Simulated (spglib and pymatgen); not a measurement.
```
Li2RuO3
1.0
    2.52767    -4.33230     0.00000
    2.52767     4.33230     0.00000
   -1.66121     0.00000     4.83253
Li Ru O
4 2 6
Direct
  0.66122   0.33878   0.50000
  0.33878   0.66122   0.50000
  0.00000   0.00000   0.50000
  0.50000   0.50000   0.00000
  0.16323   0.83677   0.00000
  0.83677   0.16323   0.00000
  0.75886   0.75886   0.75658
  0.24114   0.24114   0.24342
  0.42043   0.07659   0.76494
  0.57957   0.92341   0.23506
  0.92341   0.57957   0.23506
  0.07659   0.42043   0.76494
```

Problem. Compute the reciprocal basis b1, b2, b3 (a_i·b_j = 2π δ_ij).

Solution. rows in 1/Å:
```
 1.2429  -0.7252   0.4272
 1.2429   0.7252   0.4272
 0.0000   0.0000   1.3002
```

Zone volume 2.344 Å⁻³.

Problem. Reduce the Γ-centred 6×6×5 Monkhorst–Pack mesh by symmetry and time reversal: how many points are left?

Solution. 55 of 180.

Coordinates from mp-4630 of the Materials Project (computed, not measured). (spglib and pymatgen; tolerance 0.01 Å.)
